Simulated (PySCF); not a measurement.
Gas-phase reaction: vinylsilane + 2 H = (CH3)2SiH2

Method: PySCF energies plus ideal-gas RRHO corrections (1 bar). † marks an energy on the PBE0/def2-TZVP geometry and frequencies; other levels use their own. CCSD(T) freezes the core. 6-31G* has spherical d functions here. Open shells (unrestricted): H (multiplicity 2); the rest are closed-shell singlets. CCSD(T) isn't extrapolated to the basis-set limit.

PBE0/def2-SVP† gives ΔH°(298 K) = -609 kJ.

### Question
What do HF/def2-TZVP†, CCSD(T)/def2-SVP†, HF/6-31G* give?

### Answer
HF/def2-TZVP†: -497 kJ; CCSD(T)/def2-SVP†: -584 kJ; HF/6-31G*: -499 kJ. For scale, ΔH°(298 K) is -609 kJ at this level, -618 kJ at ωB97M-V/def2-TZVP†, and runs from -666 to -497 kJ over the 20 levels computed.
